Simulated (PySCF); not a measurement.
disilanyl anion (H₅Si₂), SMILES [SiH2-][SiH3], charge -1. Atoms are numbered in the order given.

```xyz
7

Si    -1.0924     0.0071     0.0000
Si     1.2724    -0.1345     0.0000
H     -1.7433    -0.6926     1.1796
H     -1.7433    -0.6926    -1.1796
H     -1.8131     1.3473     0.0000
H      1.3898     0.9107     1.1321
H      1.3898     0.9107    -1.1321
```
Charge -1, spin multiplicity 1.

Geometry: PBE0-D3(BJ)/def2-SVPD.

Two levels are set side by side: PBE/pcJ-1 (PySCF) and PBE0/pcJ-1 (PySCF). One-bond couplings, all four terms, same geometry. Isotopes: 1H, 29Si. Differences are taken from unrounded values.

```json
[
 {"quantity": "¹J(Si1,Si2) (Hz)", "PBE0": "-45.4"},
 {"quantity": "¹J(Si1,H3) (Hz)", "PBE0": "-140.6"},
 {"quantity": "¹J(Si1,H4) (Hz)", "PBE0": "-140.6"},
 {"quantity": "¹J(Si1,H5) (Hz)", "PBE0": "-133.5"},
 {"quantity": "¹J(Si2,H6) (Hz)", "PBE0": "-60.9"},
 {"quantity": "¹J(Si2,H7) (Hz)", "PBE0": "-60.9"}
]
```

**Question.** What does PBE give, and how far is it from PBE0? (An estimate is asked for; the answer gives what the named calculation found.)

**Answer.** 
```tsv
quantity	PBE	PBE minus PBE0
¹J(Si1,Si2) (Hz)	-53.0	-7.6
¹J(Si1,H3) (Hz)	-133.8	6.9
¹J(Si1,H4) (Hz)	-133.8	6.8
¹J(Si1,H5) (Hz)	-125.9	7.6
¹J(Si2,H6) (Hz)	-55.7	5.2
¹J(Si2,H7) (Hz)	-55.7	5.2
```

Rough cost on one machine, each run with all the roots and properties that it gave: PBE0 against PBE within a factor of 2.
